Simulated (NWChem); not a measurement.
|  | SMILES | formula | geometry optimised at |
|---|---|---|---|
| A | [F][Pb][Br] | PbBrF, singlet | PBE0/def2-SVP |
| B | CB(C)O | C2H7BO | PBE0/def2-SVP |
| C | [CH3][Sb]([OH])[CH3] | C2H7OSb | PBE0/def2-SVP |
| D | [Br][PbH] | PbHBr, singlet | PBE0/def2-SVP |

### Question
Rank by static isotropic polarisability, lowest first, as NWChem gives it at B3LYP/def2-SVPD; def2 core potentials past Kr. Flexible species stand in one conformer each, which need not be the lowest.

### Answer
B (45.4 bohr³), A (65.3 bohr³), D (71.4 bohr³), C (75.7 bohr³)
